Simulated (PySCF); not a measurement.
Gas-phase reaction: 3 (CH₃)₂Si + 3 H₂ = SiH₄ + 2 (CH₃)₃SiH

Computed with PySCF (xtb for GFN2) and rigid-rotor harmonic-oscillator thermochemistry at 1 bar. † marks an energy on the PBE0/def2-TZVP geometry and frequencies; other levels use their own. MP2 freezes the core. 6-31G* has spherical d functions here. All species are closed-shell singlets. B3LYP is the form with VWN-RPA correlation. No R ln 2 is added for the mirror-image form of (CH₃)₂Si. (CH₃)₂Si: computed as isolated molecules; such fragments, hydroxides, amides, oligomers or adducts are transient or little studied in the gas. MP2 isn't extrapolated to the basis-set limit; its ΔH°(298 K) is -745.8 kJ in def2-SVP and -739.2 kJ in def2-TZVPP. The harmonic model lacks anharmonicity and excited electronic states, which grow with temperature; levels with a mode under 35 cm⁻¹ are left out. Internal rotation in (CH₃)₂Si, (CH₃)₃SiH is treated as a harmonic vibration of one conformer, which makes the entropy rough.

ΔH° and ΔS° at 298 K: B3LYP/6-31G* -682 kJ, -422 J/K; BLYP/def2-TZVP† -633 kJ, -415 J/K; GFN2-xTB -726 kJ, -421 J/K; HF/6-31G* -732 kJ, -436 J/K; MP2/def2-SVP† -746 kJ, -415 J/K; MP2/def2-TZVPP† -739 kJ, -415 J/K.

Q: With the heat capacities included, give log10 K (1 bar) at 500, 600, 1200, 1600, 1800 K from B3LYP/6-31G*, BLYP/def2-TZVP†, GFN2-xTB, HF/6-31G*, MP2/def2-SVP†, MP2/def2-TZVPP†.

A: 
```
T (K)  B3LYP/6-31G*  BLYP/def2-TZVP†  GFN2-xTB  HF/6-31G*  MP2/def2-SVP†  MP2/def2-TZVPP†
-----  ------------  ---------------  --------  ---------  -------------  ---------------
500            49.0             44.2      53.7       53.4           56.0             55.3
600            36.9             33.0      41.0       40.5           42.8             42.2
1200            6.8              5.0       9.2        8.2           10.0              9.7
1600           -0.6             -1.8       1.4        0.2            1.9              1.7
1800           -3.0             -4.1      -1.2       -2.4           -0.8             -1.0
```
